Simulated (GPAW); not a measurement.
# C/Al(100): work function by functional and basis, part 2 of 2

Aim: the work function of both faces of C/Al(100), and its spread over functionals and bases.

GPAW 26.7.0; GPAW, PAW setups; slab in vacuum, relaxation (the session's first sound run).

So far, upper work function (eV): step 2 (relaxation, PBE, GPAW) 3.18; step 6 (self-consistent run: xc = "vdW-DF2", GPAW, PAW setups, GPAW) 3.46; step 7 (self-consistent run: xc = "RPBE") 3.05; step 8 (self-consistent run: xc = "revPBE") 3.06; step 9 (real-space grid: mode = "fd", PBE, GPAW) 3.18.

### 10. Atomic orbitals: mode = "lcao"

Atom-centred orbitals end a few angstrom from the surface, which tests how much the density's tail matters.

The input, run.py:

```python
import json
import numpy as np
from ase import Atoms
from gpaw import GPAW

slab = Atoms(
    ['Al', 'Al', 'Al', 'Al', 'C'],
    positions=[
        [1.43189, 1.43189, 8.00000],
        [0.00000, 0.00000, 10.02500],
        [1.43189, 1.43189, 11.91769],
        [-0.00000, 0.00000, 14.05027],
        [1.43189, 1.43189, 13.93661]],
    cell=[[2.86378, 0.0, 0.0], [0.0, 2.86378, 0.0], [0.0, 0.0, 22.575]],
    pbc=[True, True, False])

slab.calc = GPAW(mode='lcao', basis='dzp', h=0.18, xc='PBE', kpts={'size': (11, 11, 1), 'gamma': True},
                 occupations={'name': 'fermi-dirac', 'width': 0.1}, nbands='120%',
                 convergence={'density': 1e-05}, maxiter=200,
                 poissonsolver={'dipolelayer': 'xy'},
                 symmetry={'tolerance': 1e-3}, txt='slab.txt')
result = {}
energy = slab.get_potential_energy()
fermi = slab.calc.get_fermi_level()
v = slab.calc.get_electrostatic_potential().mean((0, 1)) - fermi
n = slab.calc.get_pseudo_density().mean((0, 1))
L = slab.cell[2, 2]
z = np.arange(len(v)) * L / len(v)
low, high = slab.positions[:, 2].min(), slab.positions[:, 2].max()
below, above = np.interp([low - 5.8, high + 5.8], z, v)
slopes = [np.interp(x, z, np.gradient(v, z)) for x in (low - 5.8, high + 5.8)]
eps = np.array([[slab.calc.get_eigenvalues(k, s) for k in range(len(slab.calc.get_ibz_k_points()))]
                for s in range(slab.calc.get_number_of_spins())]) - fermi
top, bottom = eps[eps < 0].max(), eps[eps > 0].min()
dipole = slab.get_dipole_moment()[2]
print(f'energy {energy:.4f} eV, Fermi level {fermi:.4f} eV, dipole {dipole:.5f} e A')
print(f'potential 5.8 A off the faces, from the Fermi level: lower {below:.4f} eV, upper {above:.4f} eV')
print(f'slope of the potential there: lower {slopes[0]:.5f}, upper {slopes[1]:.5f} eV/A')
print(f'nearest levels on the mesh: {top:.4f} and {bottom:.4f} eV')
print('magnetic moment', round(slab.get_magnetic_moment(), 3))
result.update(energy=energy, fermi=fermi, dipole=dipole, below=below, above=above, slopes=slopes, edges=[top, bottom],
              z=z.tolist(), v=v.tolist(), n=n.tolist(), positions=slab.positions.tolist(),
              forces=slab.get_forces(apply_constraint=False).tolist(), moments=slab.get_magnetic_moments().tolist())
json.dump(result, open('result.json', 'w'))
```

Run with:

```bash
$ OMP_NUM_THREADS=1 OPENBLAS_NUM_THREADS=1 python run.py
```

Run time: 7.1 min. Hardware: 1 thread of Arm Neoverse V1, shared host; peak memory 0.3 GiB.

Numbers from this step:

```
dipole along the normal                    : 0.04286 e·Å
levels nearest the Fermi level on the mesh : -0.03332, 0.1227 eV from the Fermi level
upper work function                        : 3.187 eV
lower work function                        : 4.132 eV
```

The electrostatic potential energy of an electron (without an applied field's), less the Fermi level, planar mean oscillates, so the rows of the table below give means over windows of 1 Å about each position, cut where the curve ends. Its maxima inside the range that stand out by 2 % of the span (Å: eV): 9.0: -2.06, 11.0: -3.07, 12.9: -1.50. Its minima: 8.0: -13.3, 10.0: -13.6, 11.9: -13.7, 13.9: -23.8.

The electrostatic potential energy of an electron (without an applied field's), less the Fermi level, planar mean by z; means over each step:

z (Å), electrostatic potential energy of an electron (without an applied field's), less the Fermi level, planar mean (eV) and a bar from the least value:
```
        0        4.1 ##############################
        1        4.1 ##############################
        2        4.1 ##############################
        3        4.1 ##############################
        4        4.1 ##############################
        5        4.1 ##############################
        6        3.8 ##############################
        7       -0.2 ########################
        8      -10.5 ##########
        9       -3.6 ###################
       10      -10.9 #########
       11       -4.7 ##################
       12      -10.8 #########
       13       -3.5 ###################
       14      -17.5 
       15       -1.2 #######################
       16        2.9 ############################
       17        3.2 #############################
       18        3.2 #############################
       19        3.2 #############################
       20        3.2 #############################
       21        3.2 #############################
       22        3.2 #############################
```

The upper face's work function is 3.187 eV, against 3.174 eV in the first plane-wave PBE run at this geometry.

### 11. All levels side by side

Times are for 1 thread of Arm Neoverse V1, shared host. The series side by side:

```csv
no.,run,upper work function (eV),lower work function (eV),time,memory (GiB)
1,pw,3.174,4.152,39 s,0.21
2,LDA,3.468,4.298,37 s,0.2
3,optPBE vdW,3.355,4.269,52 s,0.35
4,vdW DF2,3.456,4.285,2.5 min,0.35
5,RPBE,3.050,4.091,33 s,0.21
6,revPBE,3.059,4.092,39 s,0.21
7,fd,3.181,4.153,1.8 min,0.44
8,lcao,3.187,4.132,7.1 min,0.3
```

### 12. Side by side

Results and costs are gathered.

This step: comparison of work functions, dipole and cost (GPAW 26.7.0).

Ladder, by row:

```csv
step,code,"work function, upper (eV)","work function, lower (eV)",dipole (e Å),wall time (s),peak memory (GiB),threads
pw,GPAW,3.174,4.152,0.04428,39.44,0.21,1
LDA,GPAW,3.468,4.298,0.0376,36.79,0.2,1
optPBE-vdW,GPAW,3.355,4.269,0.04137,51.56,0.35,1
vdW-DF2,GPAW,3.456,4.285,0.03752,147.8,0.35,1
RPBE,GPAW,3.05,4.091,0.04718,32.8,0.21,1
revPBE,GPAW,3.059,4.092,0.04677,39.41,0.21,1
fd,GPAW,3.181,4.153,0.04404,107.8,0.44,1
lcao,GPAW,3.187,4.132,0.04286,426.2,0.3,1
```

### 13. Results

- work function, upper and lower face: 3.174 and 4.152 eV
- dipole along the normal: 0.0443 e Å

In words: With plane waves and PBE the work function is 3.17 eV on the upper face and 4.15 eV on the lower. The two faces differ by 0.98 eV, the step that the slab's dipole makes (e p/(ε0 A) gives 0.98 eV), so the dipole layer is needed. Over the sound runs of the table the upper face's work function spans 3.050 (RPBE) to 3.468 eV (LDA). The cell of 8.20 Å² holds one C, started on one chosen site; other sites and coverages weren't tried. The in-plane lattice was kept as typed, which isn't the functional's own and leaves some strain; spin-orbit coupling and temperature are left out.

[Logs are printed without paths, hosts, clocks, repeated set-up lines and the standing remarks that a program may print on its own settings, such as how far it seeks lower states.]

[Hosts, paths, dates, database ids (printed as entryN), source tags and the programs' standing remarks are cut or masked in the printed files.]
